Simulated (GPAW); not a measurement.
Input and output of a self-consistent single point for Y (P-1, 2 atoms in the cell) (GPAW).

Computed with PBE, GPAW PAW datasets PBE (gpaw-data 1.0.1) (plane waves; GPAW).

The change in words: atoms moved at random. Reference geometry:
```
Y
1.0
    1.82500    -3.16099     0.00000
    1.82500     3.16099     0.00000
    0.00000     0.00000     5.73000
Y
2
Cartesian
  1.82500   1.05366   1.43250
  1.82500  -1.05366   4.29750
```

Reference input (self-consistent single point, DFT PBE, plane waves, GPAW PAW datasets PBE (gpaw-data 1.0.1)): mode = pw; ecut = 600 eV; xc = PBE; kpts = 10 10 6; mesh shift (steps) = 0 0 0; occupations.name = fermi-dirac; occupations.width = 0.1 eV; nbands = -8; convergence.density = 1e-05 e/electron; convergence.energy = 1e-05 eV/electron; symmetry.symmorphic = false; symmetry.tolerance = 0.0005. This run's input differs from it in these lines:

```diff
@@ -8,4 +8,4 @@
                     [0.000000, 0.000000, 5.730000]],
-              positions=[[1.825000, 1.053664, 1.432500],
-                         [1.825000, -1.053664, 4.297500]],
+              positions=[[1.857509, 1.047423, 1.397822],
+                         [1.792491, -1.047423, 4.332178]],
               pbc=True)
```

Log, with long lists cut:

```
     iter     time        total  log10-change:
                         energy   eigst   dens
iter:   1 --:--:--    -9.523540
iter:   2 --:--:--    -9.508470   -1.72  -1.46
iter:   3 --:--:--    -9.392905   -1.47  -1.49
iter:   4 --:--:--    -9.403285   -2.19  -1.84
iter:   5 --:--:--    -9.398614   -2.67  -1.93
iter:   6 --:--:--    -9.424232   -2.48  -2.27
iter:   7 --:--:--    -9.396553   -2.45  -2.16
iter:   8 --:--:--    -9.396718   -3.60  -2.97
iter:   9 --:--:--    -9.396725c  -4.53  -3.09
iter:  10 --:--:--    -9.396717c  -4.46  -3.18
iter:  11 --:--:--    -9.396728c  -4.93  -3.32
iter:  12 --:--:--    -9.396708c  -6.22  -3.39
iter:  13 --:--:--    -9.396702c  -5.14  -3.61
iter:  14 --:--:--    -9.396699c  -6.64  -4.16
iter:  15 --:--:--    -9.396699c  -7.54c -4.22
iter:  16 --:--:--    -9.396699c  -7.14  -4.30
iter:  17 --:--:--    -9.396698c  -7.52c -4.54
iter:  18 --:--:--    -9.396699c  -8.06c -4.62
iter:  19 --:--:--    -9.396698c  -8.17c -4.69
iter:  20 --:--:--    -9.396698c  -8.22c -4.78
iter:  21 --:--:--    -9.396697c  -8.89c -4.96
iter:  22 --:--:--    -9.396697c  -9.43c -5.05c
Converged after 22 iterations.

Dipole moment: (-0.000000, 0.000000, 0.000000) |e|*Ang

Energy contributions relative to reference atoms: (reference = -184182.767865)

Kinetic:         +0.964472
Potential:       +0.258311
External:        +0.000000
XC:             -10.232352
Entropy (-ST):   -0.122369
Local:           -0.325945
SIC:             +0.000000
--------------------------
Free energy:     -9.457882
Extrapolated:    -9.396697

Showing only first 2 kpts
 Kpt  Band  Eigenvalues  Occupancy
  0     9      4.54323    2.00000
  0    10      7.20441    0.00047
  0    11      8.09753    0.00000
  0    12      8.15078    0.00000

  1     9      4.40141    2.00000
  1    10      7.06773    0.00185
  1    11      8.01514    0.00000
  1    12      8.05485    0.00000

Fermi level: 6.36910

No gap
No difference between direct/indirect transitions
Energy (eV): -9.396697

Forces in eV/Ang:
  0 Y    -0.07698    0.01289    0.23468
  1 Y     0.07698   -0.01289   -0.23468

Stress tensor:
     0.000830    -0.001443     0.000376
    -0.001443     0.000239    -0.000063
     0.000376    -0.000063     0.001798
Stress (GPa, Voigt): [ 0.1329  0.0383  0.2881 -0.0101  0.0602 -0.2311]
```

The run converged in 22 iterations. GPAW prints stress with tension positive. Against the reference run the free energy rises by 5.4 meV/atom, the pressure hardly changes (-0.20 to -0.15 GPa) and the largest force goes from 0.000 to 0.247 eV/Å.

The starting cell has typed, rounded lattice constants, without a prior relaxation at this level. For this run, on top of that: atoms moved at random.

Cost on one core of a shared machine: roughly 4 min.
